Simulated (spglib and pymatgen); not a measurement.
# Ca$_{2}$LaSbO$_{6}$: one structure

The cell below is in an arbitrary setting: basis, origin, orientation and order of atoms are not standard.

```yaml
crystal:
  lattice:
    - [-5.71971, 5.93395, 8.26259]
    - [-11.44466, 5.93395, 8.26259]
    - [5.72495, -5.93395, 0.00000]
  atoms:
    - { symbol: Ca, position: [0.00085, 0.03559, 0.55057] }
    - { symbol: Ca, position: [0.40025, 0.13619, 0.65117] }
    - { symbol: Ca, position: [0.70985, 0.57529, 0.35287] }
    - { symbol: Ca, position: [0.21645, 0.56869, 0.34627] }
    - { symbol: La, position: [0.02535, 0.00689, 0.04527] }
    - { symbol: La, position: [0.42255, 0.10969, 0.14807] }
    - { symbol: O, position: [0.03715, 0.68199, 0.06727] }
    - { symbol: O, position: [0.66115, 0.67699, 0.72137] }
    - { symbol: O, position: [0.10455, 0.11459, 0.49987] }
    - { symbol: O, position: [0.76335, 0.46679, 0.97547] }
    - { symbol: O, position: [0.62515, 0.10499, 0.61367] }
    - { symbol: O, position: [0.31965, 0.03009, 0.19647] }
    - { symbol: O, position: [0.10425, 0.40939, 0.02687] }
    - { symbol: O, position: [0.79875, 0.03939, 0.08377] }
    - { symbol: O, position: [0.91525, 0.63919, 0.57117] }
    - { symbol: O, position: [0.38425, 0.46549, 0.63187] }
    - { symbol: O, position: [0.31985, 0.73459, 0.66657] }
    - { symbol: O, position: [0.50185, 0.51179, 0.12927] }
    - { symbol: Sb, position: [0.21065, 0.57269, 0.84817] }
    - { symbol: Sb, position: [0.71145, 0.57189, 0.84737] }
```

Task: Find the space group, the conventional cell and the occupied Wyckoff positions.

Result: Monoclinic, point group m, Pearson symbol mP20; the primitive cell holds 20 atoms. Sites, in one of the equivalent choices of origin:

Space group Pc (No. 7); a = 5.725 Å, b = 5.934 Å, c = 10.049 Å, α = γ = 90.00°, β = 124.69°

```
atom  site  symmetry       x       y       z
----  ----  --------  ------  ------  ------
Ca      2a         1  0.2389  0.3003  0.2522
Ca      2a         1  0.5015  0.2533  0.0009
La      2a         1  0.7623  0.1986  0.7480
Sb      2a         1  0.9994  0.2504  0.4991
O       2a         1  0.1092  0.5337  0.4349
O       2a         1  0.8903  0.0323  0.0655
O       2a         1  0.7683  0.5688  0.0539
O       2a         1  0.2326  0.0691  0.4459
O       2a         1  0.3414  0.6988  0.2294
O       2a         1  0.6559  0.2023  0.2702
```

Coordinates from mp-1227469 of the Materials Project (computed, not measured). By spglib and pymatgen, symprec 0.01 Å.
